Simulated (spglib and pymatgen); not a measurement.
The cell below is in an arbitrary setting: basis, origin, orientation and order of atoms are not standard.

```
EuMgGe
1.0
    7.63350     0.00000     8.46056
    0.00000     4.53435     8.46056
    0.00000     0.00000     8.46056
Eu Ge Mg
4 4 4
Cartesian
  1.50792   2.24010  10.40556
  5.32467   2.24010  17.72665
  5.59749   4.50728  14.63584
  1.78074   4.50728  13.49637
  7.17381   2.24010  12.89102
  3.35706   2.24010  15.24119
  7.56510   4.50728  17.12130
  3.74835   4.50728  19.47147
  0.54526   2.24010   7.17955
  4.36201   2.24010  12.49210
  2.74340   4.50728  16.72238
  6.56015   4.50728  19.87039
```

Find the space group, the conventional cell and the occupied Wyckoff positions.

Orthorhombic, point group mmm, Pearson symbol oP12; the primitive cell holds 12 atoms. Sites, in one of the equivalent choices of origin:

Space group Pnma (No. 62); a = 7.6335 Å, b = 4.5343 Å, c = 8.4606 Å, α = 90.00°, β = 90.00°, γ = 90.00°

```tsv
atom	site	symmetry	x	y	z
Eu	4c	.m.	0.0179	0.7500	0.3173
Mg	4c	.m.	0.3560	0.2500	0.4360
Ge	4c	.m.	0.2244	0.2500	0.1111
```

The structure is the DFT-relaxed one (GGA, GGA+U or r2SCAN) of Materials Project entry mp-867152. Analysis: spglib and pymatgen, 0.01 Å.
